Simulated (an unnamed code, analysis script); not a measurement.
## MnS (Rambergite): exchange from constrained states

Wanted: the stiffness of the order of MnS (Rambergite) against turning one moment and its images, from self-consistent constrained states.

Calculated with the unnamed code; LDA with U = 4 eV on Mn d (ortho-atomic projectors), PAW set soft_1 (files made for PBE).

The database entry behind the starting cell differs from later determinations by our own check (about 0.3 % short against later determinations), so it need not match the best structure at ambient conditions.

## (1) The starting structure

It takes space group P6_3mc (No. 186, hexagonal). Conventional cell: a = 3.976 Å, b = 3.976 Å, c = 6.432 Å, α = 90.00°, β = 90.00°, γ = 120.00°. Nearest to Mn lie 4 S at 2.41 to 2.48 Å. Nearest to S lie 4 Mn at 2.41 to 2.48 Å. Farther neighbours and most contacts between anions are not listed.

The cell of this run holds 8 atoms, 4 of them with a starting moment; values «a cell» refer to the cell of the run in question.

## (2) Collinear start 1: antiferro q=(0,1/2,1/2) +-+-

The order that a run ends on hangs on its start, so several orders are typed and the lowest is carried on. The program's own search can turn an unstable start over.

Input file input.yaml:

```yaml
crystal:
  lattice:
    - [3.976, 0.0, 0.0]
    - [-3.976, 6.8866340108, 0.0]
    - [-1.988, 3.4433170054, 6.432]
  atoms:
    - { symbol: Mn, position: [0.3333333333, 0.3333333334, 0.0], spin: 4.5 }
    - { symbol: Mn, position: [0.3333333333, 0.8333333333, 0.0], spin: -4.5 }
    - { symbol: Mn, position: [0.6666666667, 0.9166666666, 0.5], spin: 4.5 }
    - { symbol: Mn, position: [0.6666666667, 0.4166666666, 0.5], spin: -4.5 }
    - { symbol: S, position: [0.3333333333, 0.1408333333, 0.385] }
    - { symbol: S, position: [0.3333333333, 0.6408333333, 0.385] }
    - { symbol: S, position: [0.6666666667, 0.7241666666, 0.885] }
    - { symbol: S, position: [0.6666666667, 0.2241666666, 0.885] }
magnetization:
  spin_polarized: true
kpoints:
  mp_grid: { grid: [6, 6, 6] }
hamiltonian:
  xc: lda
  hubbard:
    projectors: ortho-atomic
    sites: [{ species: Mn, l: d, u_eff: 4.0 }]
  pseudopotentials: { kind: paw, paw: { folder: soft_1 }, xc_functional: pbe }
scf:
  occupations: { method: fermi_dirac, width: 0.05 }
  max_iter: 120
  convergence: { dr2_threshold: 1.0e-08 }
output:
  write_density: true
  write_potential: true
  elf: true
  volumetric_format: npy
```

Command:

```
dft run input.yaml --threads 4 --pin off --max-ram 11264MiB --backend cpu --events-out ev --progress --plain --runs-dir out
```

Numbers of over 12 decimals in the logs are rounded to 6 here.

The program printed:

```text
Engine: dft, aarch64-unknown-linux-gnu
Pseudopotentials: kind: paw
Pseudopotential: Mn, paw, valence charge 15, recommended cutoff 420 eV (normal), soft_1/Mn.paw
Pseudopotential: S, paw, valence charge 6, recommended cutoff 420 eV (normal), soft_1/S.paw
Functional definition: SPW92
  exchange = slater_x
  correlation = pw_c
Crystal: 8 atoms, lattice volume = 176.116 Å³
Basis set: ecut = 420 eV, 3489 PW (Γ)
Bands: 62, of which v1, the nominal top of the filled ones, is band 42 counted from 1 (41 counted from 0)
Symmetry: 2 space group operations
Space group: Cm (ITA 8), of the structure as read, at distance tolerance 5.6e-5 Å
Magnetic group: BNS 8.35 (UNI 42), of the structure as read, at distance tolerance 5.6e-5 Å
k-points: 68 of 216 (time reversal used)
Non-local potential: Mn, projectors of the file, l = 0: 3, l = 1: 2, l = 2: 3, l = 3: 1
Non-local potential: S, projectors of the file, l = 0: 2, l = 1: 2, l = 2: 1
PAW form: soft (Blöchl's): semilocal exchange-correlation on the pseudo side does not see the compensation charge
PAW frozen core: Mn, regenerated for the run's functional, and the local potential with it (the file was generated under x = pbe(κ = 0.804, μ = 0.219515), c = pbe(β = 0.066725))
PAW frozen core: S, regenerated for the run's functional, and the local potential with it (the file was generated under x = pbe(κ = 0.804, μ = 0.219515), c = pbe(β = 0.066725))
PAW one-centre angular grid: Mn, 590 points (default); XC on 64 Gauss nodes
PAW one-centre angular grid: S, 110 points (default); XC on 64 Gauss nodes
Initial density: superposition of atomic densities (chi_scale 0.1, normalization cell, long waves kept (reshape's long-wave potential 0.00 eV rms))
Starting moments: Σ|m| = 18 μB on 4 of 8 sites
Starting magnetic order: antiferromagnet; a translation exchanges its spin sublattices: spin-degenerate at every k-point
Initial wavefunctions: pseudopotential atomic-orbital guess
Functional: x = slater, c = lda
WARN: the translation (0, 0.5, 0) carries every atom to within crystal.symmetry.tolerance of an atom of its element with the starting moment reversed, but both spin channels are solved: site 0 translated lies 1.41e-10 (fractional; 6.89e-10 Å) from site 1 (counted from 0 in this solve's list of atoms, which can differ from the deck's where the deck declares a space group, asks for a supercell or sets defects), and one [...]
SCF iter   1: F=—  HF=-18842.553032 eV  |F-HF|=—  |Δ(HF+E_count)|=         —  Δρ=4.19e-2 (↑4.19e-2 ↓4.19e-2)  dr2=1.00e1  dr2_m=3.89e-1  M=-0.000 μB ∫|m|=18.453 μB  β_m=1.00  ethr=3.10e-3  ⟨swp⟩=6.4  Hψ=34203  notcnv=0  defer=155
preconditioner: auto → Resta (q_TF=auto, 2.412 Å⁻¹)  ε∞=5.8  [insulator: Δε(μ)=1.743 eV  Ē_g=9.249 eV  σ=0.050 eV  W_gap=1.00  n_scr=38 (ndim 8)  ℏωp=20.2 eV  f_vac=0.005  D(μ)=0.00/eV (n_scr^D=0)  ε∞_Penn≈5.8]
spin=Collinear: Resta preconditioning applied to the charge; magnetization (m = ρ↑ − ρ↓) channel mixes plain (no charge-response kernel on spin).
SCF iter   2: F=—  HF=-18841.437829 eV  |F-HF|=—  |Δ(HF+E_count)|=    1.12e0  Δρ=1.66e-2 (↑1.66e-2 ↓1.66e-2)  dr2=1.82e0  dr2_m=9.98e-2  M=0.000 μB ∫|m|=18.898 μB  β_m=1.00  ethr=3.10e-3  ⟨swp⟩=3.0  Hψ=17760  notcnv=0  defer=1270
SCF iter   3: F=—  HF=-18841.148849 eV  |F-HF|=—  |Δ(HF+E_count)|=   2.89e-1  Δρ=7.08e-3 (↑7.08e-3 ↓7.08e-3)  dr2=4.59e-1  dr2_m=6.94e-3  M=0.000 μB ∫|m|=19.044 μB  β_m=1.00  ethr=2.16e-3  ⟨swp⟩=2.3  Hψ=11082  notcnv=0  defer=1472
SCF iter   4: F=—  HF=-18841.110086 eV  |F-HF|=—  |Δ(HF+E_count)|=   3.88e-2  Δρ=3.47e-3 (↑3.47e-3 ↓3.47e-3)  dr2=4.89e-2  dr2_m=2.52e-3  M=0.000 μB ∫|m|=19.121 μB  β_m=1.00  ethr=5.47e-4  ⟨swp⟩=3.0  Hψ=13473  notcnv=0  defer=1579
SCF iter   5: F=—  HF=-18841.196429 eV  |F-HF|=—  |Δ(HF+E_count)|=   8.63e-2  Δρ=1.49e-3 (↑1.49e-3 ↓1.49e-3)  dr2=1.10e-2  dr2_m=2.45e-4  M=0.000 μB ∫|m|=19.133 μB  β_m=1.00  ethr=5.82e-5  ⟨swp⟩=2.0  Hψ=10990  notcnv=0  defer=1585
SCF iter   6: F=—  HF=-18841.225166 eV  |F-HF|=—  |Δ(HF+E_count)|=   2.87e-2  Δρ=6.22e-4 (↑6.22e-4 ↓6.22e-4)  dr2=1.20e-3  dr2_m=3.42e-5  M=0.000 μB ∫|m|=19.137 μB  β_m=1.00  ethr=1.30e-5  ⟨swp⟩=2.0  Hψ=13558  notcnv=0  defer=1585
SCF iter   7: F=—  HF=-18841.240878 eV  |F-HF|=—  |Δ(HF+E_count)|=   1.57e-2  Δρ=2.01e-4 (↑2.01e-4 ↓2.01e-4)  dr2=2.00e-4  dr2_m=1.25e-5  M=0.000 μB ∫|m|=19.141 μB  β_m=0.30  ethr=1.43e-6  ⟨swp⟩=2.0  Hψ=14040  notcnv=0  defer=1587
Mixer restart at iter 7: flushing history
spin-set hold released at iteration 7 (site moments contracting): the magnetisation degrees of freedom join the quasi-Newton model from the next iteration; the mixer history was flushed
SCF iter   8: F=—  HF=-18841.248534 eV  |F-HF|=—  |Δ(HF+E_count)|=   7.66e-3  Δρ=1.99e-4 (↑1.99e-4 ↓1.99e-4)  dr2=1.57e-4  dr2_m=3.00e-6  M=0.000 μB ∫|m|=19.140 μB  β_m=0.65  ethr=2.38e-7  ⟨swp⟩=2.0  Hψ=12557  notcnv=0  defer=1587
SCF iter   9: F=—  HF=-18841.256286 eV  |F-HF|=—  |Δ(HF+E_count)|=   7.75e-3  Δρ=2.47e-4 (↑2.47e-4 ↓2.47e-4)  dr2=2.07e-4  dr2_m=2.60e-5  M=0.000 μB ∫|m|=19.143 μB  β_m=0.54  ethr=1.87e-7  ⟨swp⟩=2.0  Hψ=12931  notcnv=0  defer=1583
SCF iter  10: F=—  HF=-18841.256186 eV  |F-HF|=—  |Δ(HF+E_count)|=   9.99e-5  Δρ=3.90e-5 (↑3.90e-5 ↓3.90e-5)  dr2=7.83e-6  dr2_m=1.44e-6  M=0.000 μB ∫|m|=19.142 μB  β_m=0.77  ethr=1.87e-7  ⟨swp⟩=2.0  Hψ=12449  notcnv=0  defer=1583
SCF iter  11: F=—  HF=-18841.256188 eV  |F-HF|=—  |Δ(HF+E_count)|=   2.08e-6  Δρ=1.56e-5 (↑1.56e-5 ↓1.56e-5)  dr2=1.78e-6  dr2_m=1.16e-7  M=0.000 μB ∫|m|=19.142 μB  β_m=0.88  ethr=9.32e-9  ⟨swp⟩=2.0  Hψ=9899  notcnv=0  defer=1583
SCF iter  12: F=—  HF=-18841.256189 eV  |F-HF|=—  |Δ(HF+E_count)|=   8.91e-7  Δρ=4.84e-6 (↑4.84e-6 ↓4.84e-6)  dr2=2.60e-7  dr2_m=5.96e-10  M=0.000 μB ∫|m|=19.142 μB  β_m=0.94  ethr=2.12e-9  ⟨swp⟩=2.2  Hψ=10079  notcnv=0  defer=1583
SCF iter  13: F=—  HF=-18841.256189 eV  |F-HF|=—  |Δ(HF+E_count)|=   1.24e-7  Δρ=2.00e-6 (↑1.99e-6 ↓2.00e-6)  dr2=2.03e-8  dr2_m=8.68e-10  M=0.000 μB ∫|m|=19.142 μB  β_m=0.97  ethr=3.10e-10  ⟨swp⟩=2.0  Hψ=9735  notcnv=0  defer=1583
SCF iter  14: F=-18841.256189 eV  HF=-18841.256189 eV  |F-HF|=1.08e-9  |Δ(HF+E_count)|=  8.88e-10  Δρ=4.25e-7 (↑4.25e-7 ↓4.24e-7)  dr2=8.99e-10  dr2_m=3.79e-11  M=0.000 μB ∫|m|=19.142 μB  ethr=1.19e-11  ⟨swp⟩=10.7  Hψ=33954  notcnv=0
SCF 1 converged in 14 iterations: F = -18841.256189 eV  dr2 = 8.99e-10
  greatest PAW one-centre occupation: 1.000 electrons in one spin orbital (limit 2), on the Mn atom at site 3 (counted from 0), in its partial waves of l = 1
SCF converged after 14 iterations
Magnetization: 0.0000 μB (42.0000 up, 42.0000 down)
Absolute magnetization: 19.1421 μB (∫|ρ↑−ρ↓|, with the PAW one-centre terms)
Spin contamination: 9.8498 ħ² per cell (⟨S²⟩ above its minimum at these occupations)
Per-site moments (μB) at R_I (Å): [(4.246004, 0.994857), (-4.246004, 0.994857), (4.245225, 0.994857), (-4.245225, 0.994857), (0.028858, 0.994857), (-0.028858, 0.994857), (-0.000989616, 0.994857), (0.000989685, 0.994857)]
Free energy (F): -18841.256189 eV
Harris-Foulkes:  -18841.256189 eV  (|F-HF|=1.08e-9)
Internal energy: -18841.256189 eV  (E = F + TS)
E sigma→0 (E₀):  -18841.256189 eV
Fermi energy:    7.250980 eV
--- Per-component energies (eV) ---
  E_band       = -1490.562166
  E_kinetic    = 1670.617712
  E_local      = -12147.007928  (includes V_loc(G=0)·N_el)
  E_nonlocal   = 2017.789885
  E_hartree    = 4665.779993
  E_xc         = -773.536266
  E_vxc        = -872.389905  (∫ρ·V_xc dr)
  E_hubbard    = 2.802498  (on-site DFT+U / exact-exchange correction)
  E_vhub       = -36.799582  (the Hubbard potential's part of the band-sum identity)
  E_paw        = -7398.794664  (= ΣΔE_a)
  E_vpaw       = -1454.330793  (= ΣTr[D̂ρ^β])
  E_aug_tail   = 0.000349  (compensation charges beyond the density's cutoff)
  E_ewald      = -6881.056374
  E_core_change = 2.148605  (= ΣΔE_core)
  E_smearing   = -0.000000  (= −TS)
  E_closure    = 0.000000  (closes the sum)
  Σ components = -18841.256189   (vs F -18841.256189, Δ=0.00e0)
--- Band table (eV; the first three rows and the last of 136) ---
  k-point 0 ↑: bands = [... 38 lower, 5.3615, 5.4965, 5.9032, 5.9833, 8.3940, 8.9144, 9.1526, 9.3321, ... 16 higher]
  k-point 1 ↑: bands = [... 38 lower, 5.3901, 5.4288, 5.7258, 5.9060, 8.7193, 8.8896, 9.1653, 9.3426, ... 16 higher]
  k-point 2 ↑: bands = [... 38 lower, 5.2244, 5.4416, 5.4562, 5.9151, 8.9559, 9.0767, 9.3510, 9.3633, ... 16 higher]
  k-point 67 ↓: bands = [... 38 lower, 4.3771, 4.6159, 4.7930, 5.2133, 8.8238, 9.0073, 9.1149, 9.3032, ... 16 higher]
Occupation matrices written to <dir>
```

Run time: 57 s. Hardware: 4 threads of Arm Neoverse V2, shared host; peak memory 1.4 GiB.

It ends antiferromagnetic, with 4.25 μB on the largest site.

## (3) Collinear start 2: antiferro q=(0,1/2,0) +--+

A self-consistent run from these starting moments shows which magnetic state they lead to.

This run holds the same structure in another cell (c 7.562 → 6.432 Å, α 58.3 → 90.0°, β 105.2 → 90.0°).

input.yaml, the sections that differ from step 2:

```yaml
crystal:
  lattice:
    - [3.976, 0.0, 0.0]
    - [-3.976, 6.8866340108, 0.0]
    - [0.0, 0.0, 6.432]
  atoms:
    - { symbol: Mn, position: [0.3333333333, 0.3333333334, 0.0], spin: 4.5 }
    - { symbol: Mn, position: [0.3333333333, 0.8333333333, 0.0], spin: -4.5 }
    - { symbol: Mn, position: [0.6666666667, 0.1666666666, 0.5], spin: -4.5 }
    - { symbol: Mn, position: [0.6666666667, 0.6666666666, 0.5], spin: 4.5 }
    - { symbol: S, position: [0.3333333333, 0.3333333334, 0.385] }
    - { symbol: S, position: [0.3333333333, 0.8333333333, 0.385] }
    - { symbol: S, position: [0.6666666667, 0.1666666666, 0.885] }
    - { symbol: S, position: [0.6666666667, 0.6666666666, 0.885] }
# magnetization, kpoints, hamiltonian, scf: as in step 2
# output: removed
```

The program printed:

```text
[...]
Crystal: 8 atoms, lattice volume = 176.116 Å³
Basis set: ecut = 420 eV, 3479 PW (Γ)
Bands: 62, of which v1, the nominal top of the filled ones, is band 42 counted from 1 (41 counted from 0)
Symmetry: 4 space group operations
[...]
k-points: 64 of 216 (time reversal used)
[...]
Starting moments: Σ|m| = 18 μB on 4 of 8 sites
[...]
Per-site moments (μB) at R_I (Å): [(4.238111, 0.994857), (-4.238111, 0.994857), (-4.238111, 0.994857), (4.238111, 0.994857), (-0.00128263, 0.994857), (0.001283, 0.994857), (0.001283, 0.994857), (-0.00128263, 0.994857)]
Free energy (F): -18841.292370 eV
[...]
Internal energy: -18841.292370 eV  (E = F + TS)
E sigma→0 (E₀):  -18841.292370 eV
Fermi energy:    7.155946 eV
[...]
Occupation matrices written to <dir>
[key lines of the parts left out:]
SCF converged after 14 iterations
Magnetization: 0.0000 μB (42.0000 up, 42.0000 down)
```

The job ended after 41 s (4 threads; peak memory 1.4 GiB; 2.7 min of CPU time).

It ends antiferromagnetic, with 4.24 μB on the largest site.

## (4) Which start is lowest

```
                 typed order  atoms        final state  energy (meV/atom)  largest moment (μB)
antiferro q=(0,1/2,1/2) +-+-      8  antiferromagnetic               4.52                 4.25
  antiferro q=(0,1/2,0) +--+      8  antiferromagnetic               0.00                 4.24
```

The session goes on from the lowest state with moments found, typed antiferro q=(0,1/2,0) +--+.

Spin moment in the atom's sphere by atom:

| atom | spin moment in the atom's sphere (μB) |
| --- | --- |
| Mn1 | 4.24 |
| Mn2 | -4.24 |
| Mn3 | -4.24 |
| Mn4 | 4.24 |
| S5 | 0.00 |
| S6 | 0.00 |
| S7 | 0.00 |
| S8 | 0.00 |

Tables count atoms from 1; parts of the log count from 0.

[end of part 1 of 2]

[Logs and program files are shortened in this print: banners, set-up blocks, solver, clock and traceback lines can be left out without a mark of their own.]

[Logs are printed without paths, hosts, clocks, repeated set-up lines and the standing remarks that a program may print on its own settings, such as how far it seeks lower states.]

[Hosts, paths, dates, database ids (printed as entryN), source tags and the programs' standing remarks are cut or masked in the printed files.]
